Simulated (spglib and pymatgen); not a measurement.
An unreduced description of a crystal follows.

```
CsHoCoSe3
1.0
    5.80378    11.52134     4.67748
   -4.20864    -0.30737    -7.24464
   -1.31064    10.77969     0.30404
Co Cs Ho Se
2 2 2 6
Cartesian
 -0.07895  12.98462  -1.67850
 -0.18997   7.52377  -2.61683
 -3.18373  12.69698  -4.86418
  1.60417  18.59111   0.87289
 -1.58735  10.03706  -0.71207
 -0.93203   4.64721  -0.86409
 -0.85892   5.44716  -3.60793
 -0.66081   7.39762  -0.17359
  0.59000  15.06123  -0.68740
 -1.34336   9.43155  -3.49555
  1.07444  11.07684  -0.79978
  4.60053  13.41814   3.12290
```

**Question.** Reduce this cell to its standard setting and name the space group.

**Answer.** Orthorhombic, point group mmm, Pearson symbol oS24; the primitive cell holds 12 atoms. Sites, in one of the equivalent choices of origin:

Space group Cmcm (No. 63); a = 4.108 Å, b = 16.257 Å, c = 10.863 Å, α = 90.00°, β = 90.00°, γ = 90.00°

```csv
atom,site,symmetry,x,y,z
Cs,4c,m2m,0.0000,0.2596,0.2500
Ho,4a,2/m..,0.0000,0.0000,0.0000
Co,4c,m2m,0.0000,0.5338,0.2500
Se,4c,m2m,0.0000,0.0529,0.7500
Se,8f,m..,0.0000,0.6143,0.0652
```

Structure: Materials Project mp-13259, relaxed with DFT. Worked out with spglib and pymatgen to 0.01 Å.
